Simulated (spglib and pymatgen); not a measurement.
**Cs$_{2}$NaPrF$_{6}$ structure problem**

Space group Fm-3m (No. 225); a = b = c = 9.3895 Å, α = β = γ = 90.00°

```tsv
atom	site	symmetry	x	y	z
Cs	8c	-43m	0.2500	0.2500	0.2500
Na	4b	m-3m	0.5000	0.5000	0.5000
Pr	4a	m-3m	0.0000	0.0000	0.0000
F	24e	4m.m	0.0000	0.0000	0.2462
```

Task: Treat the ions as point charges Cs +1, Na +1, Pr +3, F -1: what are the Madelung potentials and the lattice sum per formula unit?

Result: Ewald energy -82.17 eV per Cs2NaPrF6 (-7928 kJ/mol). Potentials: Cs (8c) -8.26 V, Na (4b) -13.19 V, Pr (4a) -24.79 V, F (24e) 10.04 V (zero of potential: the cell average). This is the point-charge term alone, without repulsion, polarisation or covalency.

Structure: Materials Project mp-1110980, relaxed with DFT. By spglib and pymatgen, symprec 0.01 Å.
